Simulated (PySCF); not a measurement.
Gas-phase reaction: Ga2F6 + 2 Cl ⇌ 2 GaCl + 6 F

Energies from PySCF, thermal terms from the rigid-rotor harmonic-oscillator model, ideal gas at 1 bar. † marks an energy on the PBE0/def2-TZVP geometry and frequencies; other levels use their own. MP2 freezes the core. 6-31G* has spherical d functions here. Open shells (unrestricted): Cl (multiplicity 2, electronic degeneracy 6), F (multiplicity 2, electronic degeneracy 6); the rest are closed-shell singlets. Spin-orbit splitting is ignored; it lowers the true energy and changes the entropy of Cl, F. B3LYP is the form with VWN-RPA correlation. Ga: all electrons, no relativistic terms. Ga2F6: computed as isolated molecules; such fragments, hydroxides, amides, oligomers or adducts are transient or little studied in the gas. MP2 isn't extrapolated to the basis-set limit; its ΔH°(298 K) is 2178.6 kJ in def2-SVP and 2205.2 kJ in def2-TZVPP. The harmonic model lacks anharmonicity and excited electronic states, which grow with temperature; levels with a mode under 35 cm⁻¹ are left out. Soft modes under 120 cm⁻¹ make the harmonic entropy rough for Ga2F6.

ΔH° and ΔS° at 298 K: B3LYP/def2-TZVP† 1938 kJ, 678 J/K; BLYP/def2-TZVP† 1964 kJ, 678 J/K; HF/6-31G* 1406 kJ, 691 J/K; M06-2X/def2-TZVP† 2085 kJ, 678 J/K; MP2/def2-SVP† 2179 kJ, 678 J/K.

**Question.** With the heat capacities included, give log10 K (1 bar) at 500, 800, 1400, 1800, 2500 K from B3LYP/def2-TZVP†, BLYP/def2-TZVP†, HF/6-31G*, M06-2X/def2-TZVP†, MP2/def2-SVP†.

**Answer.** 
```tsv
T (K)	B3LYP/def2-TZVP†	BLYP/def2-TZVP†	HF/6-31G*	M06-2X/def2-TZVP†	MP2/def2-SVP†
500	-167.0	-169.8	-110.8	-182.3	-192.2
800	-91.2	-92.9	-55.8	-100.8	-106.9
1400	-37.2	-38.2	-16.7	-42.7	-46.2
1800	-21.4	-22.1	-5.2	-25.6	-28.3
2500	-5.9	-6.4	6.0	-9.0	-10.9
```
